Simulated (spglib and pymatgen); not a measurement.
Space group Pnma (No. 62); a = 6.8662 Å, b = 4.2876 Å, c = 7.5695 Å, α = β = γ = 90.00°

| atom | site | symmetry | x | y | z |
|---|---|---|---|---|---|
| Dy | 4c | .m. | 0.0031 | 0.2500 | 0.6925 |
| Ge | 4c | .m. | 0.2930 | 0.2500 | 0.3905 |
| Ir | 4c | .m. | 0.1601 | 0.2500 | 0.0660 |

### Question
Which reflections appear in the electron diffraction pattern down [110]?

### Answer
one of each Friedel pair, out to 0.68 1/Å (kinematic intensities, thin crystal, no double diffraction; above 0.5 % of the strongest):

| hkl | g (1/Å) | d (Å) | I (%) |
|---|---|---|---|
| 1 -1 1 | 0.305 | 3.278 | 12 |
| 1 -1 -1 | 0.305 | 3.278 | 12 |
| 1 -1 2 | 0.381 | 2.622 | 100 |
| 1 -1 -2 | 0.381 | 2.622 | 100 |
| 1 -1 3 | 0.482 | 2.073 | 15 |
| 1 -1 -3 | 0.482 | 2.073 | 15 |
| 004 | 0.528 | 1.892 | 9.5 |
| 2 -2 1 | 0.566 | 1.768 | 1.1 |
| 2 -2 -1 | 0.566 | 1.768 | 1.1 |
| 1 -1 4 | 0.596 | 1.679 | 4.1 |
| 1 -1 -4 | 0.596 | 1.679 | 4.1 |
| 2 -2 2 | 0.610 | 1.639 | 41 |
| 2 -2 -2 | 0.610 | 1.639 | 41 |
| 2 -2 3 | 0.678 | 1.475 | 12 |
| 2 -2 -3 | 0.678 | 1.475 | 12 |

The structure is the DFT-relaxed one (GGA, GGA+U or r2SCAN) of Materials Project entry mp-21323. (spglib and pymatgen; tolerance 0.01 Å.)
